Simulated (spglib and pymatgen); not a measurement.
Space group P6₃/mcm (No. 193); a = 9.743 Å, b = 9.743 Å, c = 6.751 Å, α = 90.00°, β = 90.00°, γ = 120.00°

```csv
atom,site,symmetry,x,y,z
La,4d,3.2,0.3333,0.6667,0.0000
La,6g,m2m,0.2521,0.2521,0.2500
Bi,6g,m2m,0.6156,0.6156,0.2500
```

Task: Do the factor-group analysis of the Γ-point phonons.

Result: Point group 6/mmm, 16 atoms in the primitive cell, 48 modes. Γ = 2A1g + 3A2g + B1g + 2B2g + 3E1g + 5E2g + 3A2u + 3B1u + 2B2u + 5E1u + 3E2u. Acoustic: A2u + E1u. IR active: 2A2u + 4E1u. Raman active: 2A1g + 3E1g + 5E2g. Silent: 3A2g + B1g + 2B2g + 3B1u + 2B2u + 3E2u. (Labels as in phonopy's character tables, standard setting.)

Task: Can this crystal be polar, piezoelectric or chiral, and how many independent tensor components has it?

Result: 
```
Quantity                                                                               Result
------------------------  -------------------------------------------------------------------
Point group                                                                             6/mmm
Centre of inversion                                                                       yes
Chiral (Sohncke) group                                                                     no
Spontaneous polarisation                                                            forbidden
Dielectric tensor                                       2 independent; non-zero ε11, ε22, ε33
Piezoelectric tensor                                                                 all zero
Elastic tensor            5 independent; non-zero C11, C12, C13, C22, C23, C33, C44, C55, C66
```

(Cartesian frame: a along x, b in the xy plane; Voigt indices.)

Coordinates from mp-1105962 of the Materials Project (computed, not measured). Analysis: spglib and pymatgen, 0.01 Å.
